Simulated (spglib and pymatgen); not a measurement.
**Gd$_{2}$MgNi$_{2}$ in P4/mbm**

Space group P4/mbm (No. 127); a = b = 7.4131 Å, c = 3.7150 Å, α = β = γ = 90.00°

```json
[
 {"atom": "Gd", "site": "4h", "symmetry": "m.2m", "x": "0.1727", "y": "0.3273", "z": "0.5000"},
 {"atom": "Mg", "site": "2a", "symmetry": "4/m..", "x": "0.0000", "y": "0.0000", "z": "0.0000"},
 {"atom": "Ni", "site": "4g", "symmetry": "m.2m", "x": "0.3817", "y": "0.1183", "z": "0.0000"}
]
```

### Question
Describe the stacking of atomic layers parallel to (100) and the surface mesh of an ideal cut.

### Answer
Surface mesh 3.715 Å × 7.413 Å, angle 90.0°, area 27.54 Å². The stacking repeats (up to a lateral shift) every 7.413 Å. Layers (atoms within 0.1 Å grouped), per mesh:

```
layer  height (Å)  atoms  gap to next (Å)
-----  ----------  -----  ---------------
1            0.00     Gd             0.40
2            0.40     Ni             0.88
3            1.28     Mg             0.88
4            2.16     Ni             0.40
5            2.56     Gd             1.15
6            3.71     Gd             0.40
7            4.11     Ni             0.88
8            4.99     Mg             0.88
9            5.86     Ni             0.40
10           6.27     Gd             1.15
```

The structure is the DFT-relaxed one (GGA, GGA+U or r2SCAN) of Materials Project entry mp-1205657. (spglib and pymatgen; tolerance 0.01 Å.)
